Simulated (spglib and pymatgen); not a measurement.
Space group Cmmm (No. 65); a = 6.8831 Å, b = 33.4411 Å, c = 4.4271 Å, α = β = γ = 90.00°

| atom | site | symmetry | x | y | z |
|---|---|---|---|---|---|
| Li | 8q | ..m | 0.1901 | 0.0752 | 0.5000 |
| Li | 8p | ..m | 0.3125 | 0.1433 | 0.0000 |
| Nd | 4j | m2m | 0.5000 | 0.3394 | 0.5000 |
| Nd | 4j | m2m | 0.5000 | 0.2207 | 0.5000 |
| Nd | 4i | m2m | 0.0000 | 0.4424 | 0.0000 |
| Nd | 2a | mmm | 0.0000 | 0.0000 | 0.0000 |
| Ge | 8p | ..m | 0.1819 | 0.2155 | 0.0000 |
| Ge | 4j | m2m | 0.5000 | 0.1267 | 0.5000 |
| Ge | 4i | m2m | 0.0000 | 0.0938 | 0.0000 |
| Ge | 4h | 2mm | 0.1837 | 0.5000 | 0.5000 |

Primitive lattice vectors (Å):
```
  3.4416  -16.7205    0.0000
  3.4416   16.7205    0.0000
  0.0000    0.0000    4.4271
```

Q: Compute the reciprocal basis b1, b2, b3 (a_i·b_j = 2π δ_ij).

A: rows in 1/Å:
```
 0.9128  -0.1879   0.0000
 0.9128   0.1879   0.0000
 0.0000   0.0000   1.4192
```

Zone volume 0.4868 Å⁻³.

Q: How many irreducible k-points remain of a Γ-centred 4×4×6 mesh, with time reversal?

A: 28 of 96.

Coordinates from mp-1191394 of the Materials Project (computed, not measured). Worked out with spglib and pymatgen to 0.01 Å.
